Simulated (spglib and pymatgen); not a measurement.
**LuTl(WO4)2 in C2/c**

Space group C2/c (No. 15); a = 10.830 Å, b = 10.473 Å, c = 7.455 Å, α = γ = 90.00°, β = 130.20°

```json
[
 {"atom": "Lu", "site": "4e", "symmetry": "2", "x": "0.0000", "y": "0.2236", "z": "0.2500"},
 {"atom": "Tl", "site": "4e", "symmetry": "2", "x": "0.0000", "y": "0.2030", "z": "0.7500"},
 {"atom": "W", "site": "8f", "symmetry": "1", "x": "0.1966", "y": "0.4950", "z": "0.2213"},
 {"atom": "O", "site": "8f", "symmetry": "1", "x": "0.3107", "y": "0.0713", "z": "0.0569"},
 {"atom": "O", "site": "8f", "symmetry": "1", "x": "0.2153", "y": "0.1572", "z": "0.6156"},
 {"atom": "O", "site": "8f", "symmetry": "1", "x": "0.0199", "y": "0.3890", "z": "0.4627"},
 {"atom": "O", "site": "8f", "symmetry": "1", "x": "0.1276", "y": "0.0872", "z": "0.1915"}
]
```

Question: List all atoms of the conventional cell.

Answer: 48 atoms, in fractional coordinates:

| atom | x | y | z |
|---|---|---|---|
| Lu | 0.0000 | 0.2236 | 0.2500 |
| Lu | 0.0000 | 0.7764 | 0.7500 |
| Lu | 0.5000 | 0.2764 | 0.7500 |
| Lu | 0.5000 | 0.7236 | 0.2500 |
| Tl | 0.0000 | 0.2030 | 0.7500 |
| Tl | 0.0000 | 0.7970 | 0.2500 |
| Tl | 0.5000 | 0.2970 | 0.2500 |
| Tl | 0.5000 | 0.7030 | 0.7500 |
| W | 0.1966 | 0.4950 | 0.2213 |
| W | 0.1966 | 0.5050 | 0.7213 |
| W | 0.3034 | 0.0050 | 0.7787 |
| W | 0.3034 | 0.9950 | 0.2787 |
| W | 0.6966 | 0.0050 | 0.7213 |
| W | 0.6966 | 0.9950 | 0.2213 |
| W | 0.8034 | 0.4950 | 0.2787 |
| W | 0.8034 | 0.5050 | 0.7787 |
| O | 0.1893 | 0.4287 | 0.9431 |
| O | 0.1893 | 0.5713 | 0.4431 |
| O | 0.3107 | 0.0713 | 0.0569 |
| O | 0.3107 | 0.9287 | 0.5569 |
| O | 0.6893 | 0.0713 | 0.4431 |
| O | 0.6893 | 0.9287 | 0.9431 |
| O | 0.8107 | 0.4287 | 0.5569 |
| O | 0.8107 | 0.5713 | 0.0569 |
| O | 0.2153 | 0.1572 | 0.6156 |
| O | 0.2153 | 0.8428 | 0.1156 |
| O | 0.2847 | 0.3428 | 0.3844 |
| O | 0.2847 | 0.6572 | 0.8844 |
| O | 0.7153 | 0.3428 | 0.1156 |
| O | 0.7153 | 0.6572 | 0.6156 |
| O | 0.7847 | 0.1572 | 0.8844 |
| O | 0.7847 | 0.8428 | 0.3844 |
| O | 0.0199 | 0.3890 | 0.4627 |
| O | 0.0199 | 0.6110 | 0.9627 |
| O | 0.4801 | 0.1110 | 0.5373 |
| O | 0.4801 | 0.8890 | 0.0373 |
| O | 0.5199 | 0.1110 | 0.9627 |
| O | 0.5199 | 0.8890 | 0.4627 |
| O | 0.9801 | 0.3890 | 0.0373 |
| O | 0.9801 | 0.6110 | 0.5373 |
| O | 0.1276 | 0.0872 | 0.1915 |
| O | 0.1276 | 0.9128 | 0.6915 |
| O | 0.3724 | 0.4128 | 0.8085 |
| O | 0.3724 | 0.5872 | 0.3085 |
| O | 0.6276 | 0.4128 | 0.6915 |
| O | 0.6276 | 0.5872 | 0.1915 |
| O | 0.8724 | 0.0872 | 0.3085 |
| O | 0.8724 | 0.9128 | 0.8085 |

Coordinates from mp-1210736 of the Materials Project (computed, not measured). Analysis: spglib and pymatgen, 0.01 Å.
